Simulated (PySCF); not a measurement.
Gas-phase reaction: 2 Al(OH)3 + H2 = 2 AlO + 4 H2O

Method: PySCF energies plus ideal-gas RRHO corrections (1 bar). † marks an energy on the PBE0/def2-TZVP geometry and frequencies; other levels use their own. Open shells (unrestricted): AlO (multiplicity 2); the rest are closed-shell singlets. B3LYP is the form with VWN-RPA correlation. Al(OH)3: computed as isolated molecules; such fragments, hydroxides, amides, oligomers or adducts are transient or little studied in the gas.

LDA/def2-TZVP† gives ΔH°(298 K) = 1172 kJ.

Q: What do PBE0/def2-TZVP, PBE0/def2-SVP†, B3LYP/def2-TZVP† give?

A: PBE0/def2-TZVP: 1134 kJ; PBE0/def2-SVP†: 1160 kJ; B3LYP/def2-TZVP†: 1117 kJ. For scale, ΔH°(298 K) is 1172 kJ at this level, 1180 kJ at ωB97M-V/def2-TZVP†, and runs from 1042 to 1218 kJ over the 14 levels computed.
